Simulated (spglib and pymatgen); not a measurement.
## TaCo2 in P6₃/mmc

Space group P6₃/mmc (No. 194); a = b = 4.7864 Å, c = 7.7597 Å, α = β = 90.00°, γ = 120.00°

| atom | site | symmetry | x | y | z |
|---|---|---|---|---|---|
| Ta | 4f | 3m. | 0.3333 | 0.6667 | 0.0581 |
| Co | 6h | mm2 | 0.3405 | 0.1702 | 0.2500 |
| Co | 2a | -3m. | 0.0000 | 0.0000 | 0.0000 |

In the conventional cell, repeated periodically, the Ta atom at (0.3333, 0.6667, 0.0581) of the first cell is removed; no atom relaxes.

Which space group has the crystal after this change?

Trigonal, point group 3m (order 6, from 24), Pearson symbol hP11. Geometry alone; nothing is said of energy. Sites in one of the equivalent settings:

Space group P3m1 (No. 156); a = 4.786 Å, b = 4.786 Å, c = 7.760 Å, α = 90.00°, β = 90.00°, γ = 120.00°

```
atom  site  symmetry       x       y       z
----  ----  --------  ------  ------  ------
Ta      1c       3m.  0.6667  0.3333  0.5581
Ta      1b       3m.  0.3333  0.6667  0.4419
Ta      1c       3m.  0.6667  0.3333  0.9419
Co      3d       .m.  0.1702  0.3405  0.7500
Co      3d       .m.  0.3405  0.1702  0.2500
Co      1a       3m.  0.0000  0.0000  0.5000
Co      1a       3m.  0.0000  0.0000  0.0000
```

Coordinates from mp-570430 of the Materials Project (computed, not measured). By spglib and pymatgen, symprec 0.01 Å.
